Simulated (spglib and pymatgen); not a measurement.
**GdInO$_{3}$: one structure**

Space group P6₃cm (No. 185); a = 6.367 Å, b = 6.367 Å, c = 12.348 Å, α = 90.00°, β = 90.00°, γ = 120.00°

| atom | site | symmetry | x | y | z |
|---|---|---|---|---|---|
| Gd | 4b | 3.. | 0.3333 | 0.6667 | 0.4613 |
| Gd | 2a | 3.m | 0.0000 | 0.0000 | 0.4972 |
| In | 6c | ..m | 0.3335 | 0.3335 | 0.2267 |
| O | 6c | ..m | 0.3069 | 0.3069 | 0.3966 |
| O | 6c | ..m | 0.3605 | 0.3605 | 0.0581 |
| O | 2a | 3.m | 0.0000 | 0.0000 | 0.1972 |
| O | 4b | 3.. | 0.3333 | 0.6667 | 0.2525 |

Primitive lattice vectors (Å):
```
 6.3672   0.0000   0.0000
-3.1836   5.5142   0.0000
 0.0000   0.0000  12.3480
```

Q: Give the reciprocal lattice vectors (with 2π) and the volume of the Brillouin zone.

A: rows in 1/Å:
```
0.9868  0.5697  0.0000
0.0000  1.1395  0.0000
0.0000  0.0000  0.5088
```

Zone volume 0.5722 Å⁻³.

Q: How many irreducible k-points remain of a Γ-centred 6×6×3 mesh, with time reversal?

A: 14 of 108.

Q: Give a standard band path and its points in this reciprocal basis.

A: This is not unique; one that fits is the path of Hinuma et al. (seekpath, lattice type hP2): Γ–M, M–K, K–Γ, Γ–A, A–L, L–H, H–A, L–M, H–K.

```tsv
point	k1	k2	k3
Γ	0.0000	0.0000	0.0000
M	0.5000	0.0000	0.0000
K	0.3333	0.3333	0.0000
A	0.0000	0.0000	0.5000
L	0.5000	0.0000	0.5000
H	0.3333	0.3333	0.5000
```

Coordinates from mp-1212640 of the Materials Project (computed, not measured). (spglib and pymatgen; tolerance 0.01 Å.)
